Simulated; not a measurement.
# C on Ni(100): change of the work function, part 2 of 5

Wanted: Δφ(θ) for C/Ni(100), starting from the hollow site.

Plane-wave DFT, PBE, built-in PAW.

So far, work function, upper face (eV): step 2 (the clean slab) 4.88.

In doubt: Bader basins on short bonds can need a finer grid, which would bear on Bader charges.

### 3. Adsorbate added, k-mesh 6×6×1, coverage 0.25 ML

System of this step: Ni16C (C/Ni(100)). The cell holds 17 atoms: 16 Ni and 1 C. Its edges and angles: a = 4.978 Å, b = 4.978 Å, c = 24.186 Å, α = 90.0°, β = 90.0°, γ = 90.0°. Vacuum lies along c.

The clean slab as it ended is repeated in the plane and the adsorbate is set on one face; the cell's size fixes the coverage, and the k-mesh shrinks with it to keep the sampling density about even. Adsorbate and upper layers relax, since the dipole depends on the height.

input.yaml

```yaml
crystal:
  lattice:
    - [4.9780317396, 0.0, 0.0]
    - [0.0, 4.9780317396, 0.0]
    - [0.0, 0.0, 24.1855689736]
  atoms:
    - { symbol: Ni, position: [0.25, 0.25, 0.3721227319], spin: 0.76 }
    - { symbol: Ni, position: [0.0, 0.0, 0.4448933995], spin: 0.69 }
    - { symbol: Ni, position: [0.25, 0.25, 0.5185798598], spin: 0.7 }
    - { symbol: Ni, position: [0.0, 0.0, 0.5885998226], spin: 0.76 }
    - { symbol: Ni, position: [0.25, 0.75, 0.3721227319], spin: 0.76 }
    - { symbol: Ni, position: [0.0, 0.5, 0.4448933995], spin: 0.69 }
    - { symbol: Ni, position: [0.25, 0.75, 0.5185798598], spin: 0.7 }
    - { symbol: Ni, position: [0.0, 0.5, 0.5885998226], spin: 0.76 }
    - { symbol: Ni, position: [0.75, 0.25, 0.3721227319], spin: 0.76 }
    - { symbol: Ni, position: [0.5, 0.0, 0.4448933995], spin: 0.69 }
    - { symbol: Ni, position: [0.75, 0.25, 0.5185798598], spin: 0.7 }
    - { symbol: Ni, position: [0.5, 0.0, 0.5885998226], spin: 0.76 }
    - { symbol: Ni, position: [0.75, 0.75, 0.3721227319], spin: 0.76 }
    - { symbol: Ni, position: [0.5, 0.5, 0.4448933995], spin: 0.69 }
    - { symbol: Ni, position: [0.75, 0.75, 0.5185798598], spin: 0.7 }
    - { symbol: Ni, position: [0.5, 0.5, 0.5885998226], spin: 0.76 }
    - { symbol: C, position: [0.25, 0.25, 0.6278772681] }
magnetization:
  spin_polarized: true
kpoints:
  mp_grid: { grid: [6, 6, 1] }
hamiltonian:
  xc: pbe
scf:
  occupations: { method: fermi_dirac, width: 0.1 }
  convergence: { dr2_threshold: 1.0e-08 }
efield:
  axis: 3
  dipole_correction: true
  ramp_position: 0.97
  ramp_width: 0.06
relax:
  f_tol: 0.02
  max_steps: 60
  constraints: [{ sites: [0, 1, 4, 5, 8, 9, 12, 13] }]
output:
  bader: true
  dos: { projected: true, e_range: [-8, 4] }
  write_potential: true
  write_density: true
  volumetric_format: npy
  elf: true
```

Run with:

```bash
$ dft run input.yaml --threads 4 --pin off --max-ram 12288MiB --backend cpu --events-out ev --progress --plain --runs-dir out
```

Numbers of over 12 decimals in the logs are rounded to 6 here.

What it wrote:

```text
[...]
Crystal: 17 atoms, lattice volume = 599.338 Å³
Basis set: ecut = 420 eV, 11749 PW (Γ), exchange–correlation on 72×72×324 points (8 copies of the dense FFT grid, shifted against one another)
Bands: 183, of which v1, the nominal top of the filled ones, is band 146 counted from 1 (145 counted from 0)
Symmetry: 8 space group operations
k-points: 10 of 36
[...]
Starting moments: Σ|m| = 11.64 μB on 16 of 17 sites
[...]
SCF iter   1: F=—  HF=-93664.965327 eV  |F-HF|=—  |Δ(HF+E_count)|=         —  Δρ=2.73e-2 (↑1.61e-2 ↓2.73e-2)  dr2=1.55e1  dr2_m=9.02e-1  M=12.079 μB ∫|m|=12.606 μB  β_m=1.00  ethr=3.10e-3  p=-0.000 e·Å  D=-3.27e-8 V/Å  ΔV_dip=0.00 eV  dr2_dipole=1.20e0  V_vac-E_F(+/−)=7.22/7.22 eV  ⟨swp⟩=10.5  Hψ=19205  notcnv=0  defer=194
[...]
SCF iter  20: F=-93679.301250 eV  HF=-93679.301250 eV  |F-HF|=6.71e-9  |Δ(HF+E_count)|=  8.88e-10  Δρ=5.22e-7 (↑1.12e-7 ↓5.22e-7)  dr2=5.07e-9  dr2_m=2.75e-10  M=9.124 μB ∫|m|=10.437 μB  ethr=1.00e-12  p=-0.100 e·Å  D=-3.03e-2 V/Å  ΔV_dip=0.73 eV  dr2_dipole=1.06e-9  V_vac-E_F(+/−)=5.63/4.90 eV  ⟨swp⟩=14.7  Hψ=25834  notcnv=0
SCF 1 converged in 20 iterations: F = -93679.301250 eV  dr2 = 5.07e-9
[...]
relax step   1: F+E_penalty+E_count = -93679.30124992 eV  Δ(F+E_penalty+E_count) = +0.000e0 eV  max|allowed force component| = 3.115e0 eV/Å  Δτ_max = 0.0000 Å  (20 SCF iters, accepted)
[...]
SCF iter  15: F=-93679.682234 eV  HF=-93679.682234 eV  |F-HF|=4.34e-9  |Δ(HF+E_count)|=   3.68e-9  Δρ=4.56e-7 (↑2.20e-7 ↓4.56e-7)  dr2=3.38e-9  dr2_m=1.70e-10  M=8.920 μB ∫|m|=10.199 μB  ethr=1.00e-12  p=-0.088 e·Å  D=-2.65e-2 V/Å  ΔV_dip=0.64 eV  dr2_dipole=4.67e-10  V_vac-E_F(+/−)=5.54/4.90 eV  ⟨swp⟩=11.4  Hψ=24094  notcnv=0
SCF 2 converged in 15 iterations: F = -93679.682234 eV  dr2 = 3.38e-9
relax step   2: F+E_penalty+E_count = -93679.68223350 eV  Δ(F+E_penalty+E_count) = -3.810e-1 eV  max|allowed force component| = 2.388e0 eV/Å  Δτ_max = 0.1082 Å  (15 SCF iters, accepted)
SCF iter   1: F=—  HF=-93680.185777 eV  |F-HF|=—  |Δ(HF+E_count)|=         —  Δρ=5.74e-3 (↑5.74e-3 ↓5.12e-3)  dr2=3.43e-1  dr2_m=6.27e-2  M=8.655 μB ∫|m|=9.948 μB  β_m=1.00  ethr=9.04e-4  p=-0.088 e·Å  D=-2.65e-2 V/Å  ΔV_dip=0.64 eV  dr2_dipole=1.43e-5  V_vac-E_F(+/−)=5.54/4.90 eV  ⟨swp⟩=4.6  Hψ=8881  notcnv=0  defer=368
[...]
SCF iter  13: F=-93680.107289 eV  HF=-93680.107289 eV  |F-HF|=6.84e-10  |Δ(HF+E_count)|=   7.00e-9  Δρ=7.95e-7 (↑4.18e-7 ↓7.95e-7)  dr2=7.91e-9  dr2_m=6.10e-10  M=8.488 μB ∫|m|=9.724 μB  ethr=3.42e-12  p=-0.066 e·Å  D=-2.00e-2 V/Å  ΔV_dip=0.48 eV  dr2_dipole=7.41e-10  V_vac-E_F(+/−)=5.38/4.90 eV  ⟨swp⟩=12.8  Hψ=27235  notcnv=0
SCF 3 converged in 13 iterations: F = -93680.107289 eV  dr2 = 7.91e-9
[...]
relax step   3: F+E_penalty+E_count = -93680.10728923 eV  Δ(F+E_penalty+E_count) = -4.251e-1 eV  max|allowed force component| = 7.822e-1 eV/Å  Δτ_max = 0.1949 Å  (13 SCF iters, accepted)
[...]
relax step   4: F+E_penalty+E_count = -93680.20268411 eV  Δ(F+E_penalty+E_count) = -9.539e-2 eV  max|allowed force component| = 4.857e-1 eV/Å  Δτ_max = 0.1232 Å  (14 SCF iters, accepted)
[...]
relax step   5: F+E_penalty+E_count = -93680.25977323 eV  Δ(F+E_penalty+E_count) = -5.709e-2 eV  max|allowed force component| = 1.528e-1 eV/Å  Δτ_max = 0.1945 Å  (15 SCF iters, accepted)
[...]
relax step   6: F+E_penalty+E_count = -93680.26114548 eV  Δ(F+E_penalty+E_count) = -1.372e-3 eV  max|allowed force component| = 6.674e-2 eV/Å  Δτ_max = 0.0331 Å  (14 SCF iters, accepted)
SCF iter   1: F=—  HF=-93680.261006 eV  |F-HF|=—  |Δ(HF+E_count)|=         —  Δρ=1.25e-3 (↑1.25e-3 ↓1.05e-3)  dr2=7.83e-3  dr2_m=4.87e-3  M=8.235 μB ∫|m|=9.415 μB  β_m=1.00  ethr=2.62e-5  p=-0.046 e·Å  D=-1.39e-2 V/Å  ΔV_dip=0.34 eV  dr2_dipole=1.15e-3  V_vac-E_F(+/−)=5.23/4.89 eV  ⟨swp⟩=3.0  Hψ=8005  notcnv=0  defer=366
[...]
SCF iter  12: F=-93680.263376 eV  HF=-93680.263376 eV  |F-HF|=1.03e-9  |Δ(HF+E_count)|=   9.72e-9  Δρ=8.77e-7 (↑3.97e-7 ↓8.77e-7)  dr2=9.91e-9  dr2_m=3.93e-10  M=8.237 μB ∫|m|=9.418 μB  ethr=1.46e-12  p=-0.047 e·Å  D=-1.42e-2 V/Å  ΔV_dip=0.34 eV  dr2_dipole=7.03e-10  V_vac-E_F(+/−)=5.24/4.90 eV  ⟨swp⟩=11.2  Hψ=26925  notcnv=0
SCF 7 converged in 12 iterations: F = -93680.263376 eV  dr2 = 9.91e-9
relax step   7: F+E_penalty+E_count = -93680.26337644 eV  Δ(F+E_penalty+E_count) = -2.231e-3 eV  max|allowed force component| = 8.368e-3 eV/Å  Δτ_max = 0.0160 Å  (12 SCF iters, accepted)
NSCF: frozen V_eff on 10 k-points
[...]
SCF converged after 12 iterations
Magnetization: 8.2366 μB (150.1183 up, 141.8817 down)
Absolute magnetization: 9.4265 μB (∫|ρ↑−ρ↓|, with the PAW one-centre terms)
[...]
Per-site moments (μB) at R_I (Å): [(0.755495, 1.026719), (0.678595, 1.024778), (0.463476, 0.838096), (0.187823, 0.753706), (0.751675, 1.026719), (0.678595, 1.024778), (0.640284, 1.024778), (0.187823, 0.753706), (0.751675, 1.026719), (0.678595, 1.024778), (0.640284, 1.024778), (0.187823, 0.753706), (0.761632, 1.026719), (0.678595, 1.024778), (0.494762, 1.019606), (0.187823, 0.753706), (-0.020277, 0.753706)]
Free energy (F): -93680.263376 eV
[...]
Internal energy: -93679.361056 eV  (E = F + TS)
E sigma→0 (E₀):  -93679.812216 eV
Entropy (-TS):   -0.902320 eV (-53.078 meV/atom)
Fermi energy:    1.885864 eV
Dipole field:    D = -0.014184 V/Å  (p = -0.046980 e·Å, saw-weighted, corrected)
Work function:   Φ+ = 5.2420 eV   Φ− = 4.8990 eV
[...]
--- Forces (eV/Å), atoms counted from 1 ---
  atom   1  Ni    -0.00000000     0.00000000     0.32833846
  atom   2  Ni     0.01026100     0.01026100    -0.32837838
  atom   3  Ni     0.00000000     0.00000000    -0.00836847
  atom   4  Ni     0.00073704     0.00073704    -0.00211497
  atom   5  Ni     0.00000000     0.00000000     0.31309937
  atom   6  Ni     0.01026100    -0.01026100    -0.32837838
  atom   7  Ni     0.00000000     0.00000000     0.00270880
  atom   8  Ni     0.00073704    -0.00073704    -0.00211497
  atom   9  Ni     0.00000000     0.00000000     0.31309937
  atom  10  Ni    -0.01026100     0.01026100    -0.32837838
  atom  11  Ni     0.00000000     0.00000000     0.00270880
  atom  12  Ni    -0.00073704     0.00073704    -0.00211497
  atom  13  Ni    -0.00000000     0.00000000     0.36451394
  atom  14  Ni    -0.01026100    -0.01026100    -0.32837838
  atom  15  Ni    -0.00000000     0.00000000    -0.00009463
  atom  16  Ni    -0.00073704    -0.00073704    -0.00211497
  atom  17  C      0.00000000     0.00000000     0.00601988
  max |Σ_I F_I| component: 5.21e-5 eV/Å
--- Band table (eV; the first three rows and the last of 20) ---
  k-point 0 ↑: bands = [... 142 lower, 1.4319, 1.4577, 1.4962, 1.5583, 1.5791, 1.7031, 1.7579, 2.3646, ... 33 higher]
  k-point 1 ↑: bands = [... 142 lower, 1.3923, 1.4199, 1.4269, 1.4713, 1.5695, 1.5963, 1.6763, 1.7685, ... 33 higher]
  k-point 2 ↑: bands = [... 142 lower, 1.3072, 1.3381, 1.3769, 1.4032, 1.4132, 1.4502, 1.4811, 1.9331, ... 33 higher]
  k-point 9 ↓: bands = [... 142 lower, 1.5709, 1.6252, 2.0359, 2.0359, 2.0545, 2.0914, 2.0914, 2.1136, ... 33 higher]
--- Relaxed structure (7 steps of the walk, 7 accepted, 0 SCFs on fresh bases) ---
  F+E_penalty+E_count = -93680.26337644 eV   max|allowed force component| = 8.368e-3 eV/Å
  atoms:
    - { symbol: Ni, position: [0.250000, 0.250000, 0.372123] }
    - { symbol: Ni, position: [0.0, 0.0, 0.444893] }
    - { symbol: Ni, position: [0.250000, 0.250000, 0.518117] }
    - { symbol: Ni, position: [-0.00716861, -0.00716861, 0.591933] }
    - { symbol: Ni, position: [0.250000, 0.75, 0.372123] }
    - { symbol: Ni, position: [0.0, 0.500000, 0.444893] }
    - { symbol: Ni, position: [0.250000, 0.75, 0.517389] }
    - { symbol: Ni, position: [-0.00716861, 0.507169, 0.591933] }
    - { symbol: Ni, position: [0.75, 0.250000, 0.372123] }
    - { symbol: Ni, position: [0.500000, 0.0, 0.444893] }
    - { symbol: Ni, position: [0.75, 0.250000, 0.517389] }
    - { symbol: Ni, position: [0.507169, -0.00716861, 0.591933] }
    - { symbol: Ni, position: [0.75, 0.75, 0.372123] }
    - { symbol: Ni, position: [0.500000, 0.500000, 0.444893] }
    - { symbol: Ni, position: [0.75, 0.75, 0.518118] }
    - { symbol: Ni, position: [0.507169, 0.507169, 0.591933] }
    - { symbol: C, position: [0.250000, 0.250000, 0.602124] }
--- Bader charges: 17 sites ---
  site symbol  charge [e]  shift [e]    m [muB]
     0     Ni     -0.0136     0.0000     0.7151
     1     Ni      0.0168     0.0001     0.6416
     2     Ni      0.1313     0.0000     0.4378
     3     Ni      0.1490     0.0034     0.1786
     4     Ni     -0.0163     0.0001     0.7114
     5     Ni      0.0168     0.0001     0.6416
     6     Ni      0.0347     0.0002     0.6130
     7     Ni      0.1490     0.0034     0.1786
     8     Ni     -0.0163     0.0001     0.7114
     9     Ni      0.0168     0.0001     0.6416
    10     Ni      0.0348     0.0002     0.6130
    11     Ni      0.1490     0.0034     0.1786
    12     Ni     -0.0125     0.0000     0.7227
    13     Ni      0.0168     0.0001     0.6416
    14     Ni     -0.0423     0.0002     0.4676
    15     Ni      0.1490     0.0034     0.1786
    16      C     -0.7626     0.0132    -0.0362
  estimated error of the sums over rays = 6.8e-4 e
```

The job ended after 15 min (4 threads of Arm Neoverse V1, shared host; peak memory 3.6 GiB; 59 min of CPU time).

Relaxation path:

| step | energy less that of the first step (eV) | largest force component (eV/Å) |
| --- | --- | --- |
| 1 | 0.0000 | 3.1150 |
| 2 | -0.3810 | 2.3882 |
| 3 | -0.8060 | 0.7822 |
| 4 | -0.9014 | 0.4857 |
| 5 | -0.9585 | 0.1528 |
| 6 | -0.9599 | 0.0667 |
| 7 | -0.9621 | 0.0084 |

Forces are held to the 8 operations that the run works with; a distortion that breaks them can't arise in this run.

The atoms that moved most (Å):

| atom | dx | dy | dz | length |
| --- | --- | --- | --- | --- |
| C17 | 0.000 | 0.000 | -0.623 | 0.623 |
| Ni4 | -0.036 | -0.036 | 0.081 | 0.095 |
| Ni12 | 0.036 | -0.036 | 0.081 | 0.095 |
| Ni8 | -0.036 | 0.036 | 0.081 | 0.095 |
| Ni16 | 0.036 | 0.036 | 0.081 | 0.095 |
| Ni7 | 0.000 | 0.000 | -0.029 | 0.029 |
| Ni11 | 0.000 | 0.000 | -0.029 | 0.029 |
| Ni3 | 0.000 | 0.000 | -0.011 | 0.011 |

The relaxed structure:

```
Ni C
1.0
     4.97803    0.00000    0.00000
     0.00000    4.97803    0.00000
     0.00000    0.00000   24.18557
Ni C
16 1
Direct
  0.25000 0.25000 0.37212
  0.00000 0.00000 0.44489
  0.25000 0.25000 0.51812
  0.99283 0.99283 0.59193
  0.25000 0.75000 0.37212
  0.00000 0.50000 0.44489
  0.25000 0.75000 0.51739
  0.99283 0.50717 0.59193
  0.75000 0.25000 0.37212
  0.50000 0.00000 0.44489
  0.75000 0.25000 0.51739
  0.50717 0.99283 0.59193
  0.75000 0.75000 0.37212
  0.50000 0.50000 0.44489
  0.75000 0.75000 0.51812
  0.50717 0.50717 0.59193
  0.25000 0.25000 0.60212
```

This step gave:

- energy at zero smearing: -93679.8122 eV
- total moment: 8.237 μB
- work function, upper face: 5.242 eV
- work function, lower face: 4.899 eV
- dipole along the normal: -0.04698 e·Å
- step between the vacuum levels: 0.3431 eV

Running mean over 1.76 Å of the planar mean; the ramp of the sawtooth is left out. Table of electron's electrostatic potential energy less the Fermi level by z:

| z (Å) | electron's electrostatic potential energy less the Fermi level (eV) |
| --- | --- |
| 3 | 4.90 |
| 4 | 4.90 |
| 5 | 4.90 |
| 6 | 4.86 |
| 7 | 4.40 |
| 8 | -1.71 |
| 9 | -9.86 |
| 10 | -10.3 |
| 11 | -10.4 |
| 12 | -10.3 |
| 13 | -10.1 |
| 14 | -11.4 |
| 15 | -6.88 |
| 16 | 3.96 |
| 17 | 5.16 |
| 18 | 5.24 |
| 19 | 5.24 |
| 20 | 5.24 |
| 21 | 5.24 |

The density of states has structure finer than the step of the table below, so its rows give means over 0.5 eV, whole bins alone (the curve runs from -8 to 1.98 eV). Peaks (eV: height): total -2.17: 57.8, -1.59: 61.4, -1.08: 57.3, -0.93: 59.3, -0.81: 60.0, -0.72: 56.3, -0.48: 62.6; up -2.17: 43.7, -2.11: 35.4, -0.87: 32.1, -0.81: 35.0, -0.69: 37.8, -0.57: 37.2, -0.48: 35.1; down -1.77: 31.9, -1.59: 33.7, -1.50: 32.4, -1.08: 31.6, -0.96: 31.6, -0.15: 31.6, -0.06: 33.2.

Density of states against energy, zero at the Fermi level; means over each step; values in states/eV a cell:

| energy (eV) | total | up | down |
| --- | --- | --- | --- |
| -7.5 | 1.40 | 0.700 | 0.697 |
| -7.0 | 1.18 | 0.599 | 0.581 |
| -6.5 | 2.54 | 1.34 | 1.20 |
| -6.0 | 3.31 | 1.74 | 1.56 |
| -5.5 | 6.73 | 3.40 | 3.33 |
| -5.0 | 5.92 | 3.30 | 2.63 |
| -4.5 | 8.70 | 4.85 | 3.85 |
| -4.0 | 15.3 | 9.91 | 5.43 |
| -3.5 | 23.1 | 14.0 | 9.17 |
| -3.0 | 30.1 | 15.9 | 14.3 |
| -2.5 | 31.3 | 17.3 | 14.0 |
| -2.0 | 38.5 | 22.5 | 16.0 |
| -1.5 | 43.5 | 22.7 | 20.8 |
| -1.0 | 49.5 | 27.6 | 21.9 |
| -0.5 | 45.8 | 22.2 | 23.6 |
| 0.0 | 28.6 | 4.58 | 24.0 |
| 0.5 | 11.0 | 2.83 | 8.14 |
| 1.0 | 6.94 | 3.21 | 3.74 |
| 1.5 | 5.83 | 2.78 | 3.05 |

Projected DOS per atom over height of the atomic layer and energy from the Fermi level. Layers: Ni4 Ni4 Ni4 Ni4C from below.

Ten even steps from '0' (0.02 states/eV) to '9' (4.12 states/eV), each cell a mean:
```
0000
0000
0001
2221
4442
7576
9656
7566
6444
5653
3443
2452
2431
1210
0111
0001
0001
0000
0000
0000
0000
0000
```
Columns: height of the atomic layer (Å) from 9 to 14.4; rows upwards: energy from the Fermi level (eV) from -7.96 to 1.95.

Projected DOS per atom, spin up over height of the atomic layer and energy from the Fermi level. Layers: Ni4 Ni4 Ni4 Ni4C from below.

Ten even steps from '0' (0.01 states/eV) to '9' (2.39 states/eV), each cell a mean:
```
0000
0000
0001
0000
0011
4565
9655
7555
6334
6653
3342
2342
2541
1210
0111
0000
0001
0000
0000
0000
0000
0000
```
Columns: height of the atomic layer (Å) from 9 to 14.4; rows upwards: energy from the Fermi level (eV) from -7.96 to 1.95.

Projected DOS per atom, spin down over height of the atomic layer and energy from the Fermi level. Layers: Ni4 Ni4 Ni4 Ni4C from below.

Values in states/eV, 22 rows by 4 columns, each cell a mean:
```
0.13 0.14 0.14 0.15
0.15 0.16 0.14 0.21
0.18 0.17 0.16 0.21
0.96 0.82 0.74 0.31
1.86 1.51 1.44 0.91
1.85 1.07 1.40 1.14
1.74 1.21 1.03 1.32
1.48 1.20 1.21 1.30
0.88 0.97 1.13 0.94
0.86 0.93 0.90 0.74
0.53 0.86 0.86 0.81
0.49 1.10 0.99 0.51
0.28 0.55 0.48 0.26
0.21 0.41 0.30 0.21
0.11 0.16 0.19 0.21
0.08 0.11 0.16 0.24
0.08 0.12 0.16 0.40
0.05 0.09 0.07 0.12
0.06 0.09 0.11 0.13
0.01 0.04 0.04 0.02
0.02 0.07 0.06 0.03
0.02 0.07 0.05 0.01
```
Columns: height of the atomic layer (Å) from 9 to 14.4; rows upwards: energy from the Fermi level (eV) from -7.96 to 1.95.

Site moment by atom:

| atom | site moment (μB) |
| --- | --- |
| Ni1 | 0.755 |
| Ni2 | 0.679 |
| Ni3 | 0.463 |
| Ni4 | 0.188 |
| Ni5 | 0.752 |
| Ni6 | 0.679 |
| Ni7 | 0.640 |
| Ni8 | 0.188 |
| Ni9 | 0.752 |
| Ni10 | 0.679 |
| Ni11 | 0.640 |
| Ni12 | 0.188 |
| Ni13 | 0.762 |
| Ni14 | 0.679 |
| Ni15 | 0.495 |
| Ni16 | 0.188 |
| C17 | -0.020 |

Spin density in the ca plane at fractional y = 0.250, with atoms of Ni and C within 0.2 Å of it.

Values in e/Å³, 7 rows by 16 columns, each cell a mean:
```
0.0 0.0 0.1 0.0 0.0 0.0 0.1 0.0 0.0 0.0 0.0 0.0 0.0 0.0 0.0 0.0
0.0 0.0 1.1 0.1 0.0 0.2 0.9 0.0 0.0 0.0 0.0 0.0 0.0 0.0 0.0 0.0
0.0 0.0 0.2 0.0 0.0 0.0 0.2 0.0 0.0 0.0 0.0 0.0 0.0 0.0 0.0 0.0
0.0 0.0 0.0 0.0 0.0 0.0 0.0 0.0 0.0 0.0 0.0 0.0 0.0 0.0 0.0 0.0
0.0 0.0 0.5 0.1 0.0 0.1 0.3 0.0 0.0 0.0 0.0 0.0 0.0 0.0 0.0 0.0
0.0 0.0 0.8 0.1 0.0 0.1 0.5 0.0 0.0 0.0 0.0 0.0 0.0 0.0 0.0 0.0
0.0 0.0 0.0 0.0 0.0 0.0 0.0 0.0 0.0 0.0 0.0 0.0 0.0 0.0 0.0 0.0
```
Columns run along c (16.0 Å, from fractional 0.27 to 0.93 of the cell), rows up along a (5.0 Å). Atoms in or near the plane, at fractional coordinates: Ni at (0.37, 0.25), Ni at (0.52, 0.25), Ni at (0.37, 0.75), Ni at (0.52, 0.75), C at (0.60, 0.25).

ELF in the ca plane at fractional y = 0.250, with atoms of Ni and C within 0.2 Å of it. It is the smooth field of the valence electrons, not physical close to the nuclei.

Ten even steps from '0' (0.00) to '9' (0.74), each cell a mean:
```
00122222233333322223333332100000000000000000
00111234323333223422333322100000000000000000
00111367532333236742333321100000000000000000
00111357532333236742333321100000000000000000
00111234323333223322333322100000000000000000
00122222233333332223333332100000000000000000
00123332333333432223334553210000000000000000
00112223223333322222479986310000000000000000
00111245422333235532687898410000000000000000
00111368532332237843761498520000000000000000
00111245422333235532687898410000000000000000
00112223223333322222479986310000000000000000
00123333333333433233334553210000000000000000
```
Columns run along c (16.0 Å, from fractional 0.27 to 0.93 of the cell), rows up along a (5.0 Å). Atoms in or near the plane, at fractional coordinates: Ni at (0.37, 0.25), Ni at (0.52, 0.25), Ni at (0.37, 0.75), Ni at (0.52, 0.75), C at (0.60, 0.25).

ELF of down spins in the ca plane at fractional y = 0.250, with atoms of Ni and C within 0.2 Å of it. It is the smooth field of the valence electrons, not physical close to the nuclei.

Values, 7 rows by 16 columns, each cell a mean:
```
0.06 0.17 0.23 0.25 0.27 0.25 0.22 0.25 0.25 0.14 0.02 0.00 0.00 0.00 0.00 0.00
0.05 0.13 0.48 0.26 0.25 0.28 0.46 0.23 0.24 0.12 0.02 0.00 0.00 0.00 0.00 0.00
0.05 0.14 0.27 0.24 0.27 0.24 0.25 0.24 0.24 0.13 0.02 0.00 0.00 0.00 0.00 0.00
0.06 0.23 0.24 0.29 0.27 0.30 0.22 0.29 0.42 0.23 0.03 0.00 0.00 0.00 0.00 0.00
0.05 0.13 0.35 0.24 0.26 0.24 0.33 0.46 0.63 0.45 0.04 0.00 0.00 0.00 0.00 0.00
0.05 0.13 0.43 0.25 0.26 0.25 0.40 0.47 0.54 0.47 0.04 0.00 0.00 0.00 0.00 0.00
0.06 0.21 0.24 0.28 0.28 0.28 0.22 0.33 0.53 0.28 0.03 0.00 0.00 0.00 0.00 0.00
```
Columns run along c (16.0 Å, from fractional 0.27 to 0.93 of the cell), rows up along a (5.0 Å). Atoms in or near the plane, at fractional coordinates: Ni at (0.37, 0.25), Ni at (0.52, 0.25), Ni at (0.37, 0.75), Ni at (0.52, 0.75), C at (0.60, 0.25).

The relaxation took 7 steps and lowered the energy by 0.96 eV; the largest force on the free atoms ends at 0.0084 eV/Å.

By hand: a sheet of dipoles makes a step −p/(ε₀A) in the electron's potential. With e/ε₀ = 180.95 V·Å, p = -0.04698 e·Å and A = 24.78 Å², that is −180.95 × (-0.04698) / 24.78 = +0.343 eV, and the two vacuum levels of the run differ by +0.343 eV.

The covered face has 5.24 eV, +0.36 eV against the clean one; the bare back face has moved by +0.02 eV, a measure of how thin the slab is.

[end of part 2 of 5]

[Logs are printed without paths, hosts, clocks, repeated set-up lines and the standing remarks that a program may print on its own settings, such as how far it seeks lower states.]

[Hosts, paths, dates, database ids (printed as entryN), source tags and the programs' standing remarks are cut or masked in the printed files.]

[Maps of the electrostatic potential energy from the program leave out the sawtooth potential of an applied field or a dipole correction, so their vacuum need not be flat; planar profiles and work functions include it.]
